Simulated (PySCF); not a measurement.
Calculation: PySCF with PBE-D3(BJ)/def2-TZVP // PBE0-D3(BJ)/def2-TZVP. Isolated molecules, 0 K electronic values unless said otherwise. 

Reference species (SMILES): `F[Si](F)(Cl)Cl` (neutral, multiplicity 1).

```yaml
LUMO: -0.95 eV
HOMO–LUMO gap: 7.50 eV
dipole_moment: 0.64 D
HOMO: -8.45 eV
```

Changed species: `[Si](Cl)(F)(F)F` (1 of 4 F replaced by Cl; the reference has 2 of 4 F replaced by Cl).

Give the shifts of the LUMO, HOMO–LUMO gap, dipole moment and HOMO.

the LUMO increases by 0.29 eV, to -0.66 eV; the HOMO–LUMO gap goes up by 0.74 eV, to 8.24 eV; the dipole moment falls by 0.04 D, to 0.60 D; the HOMO falls by 0.46 eV, to -8.91 eV.
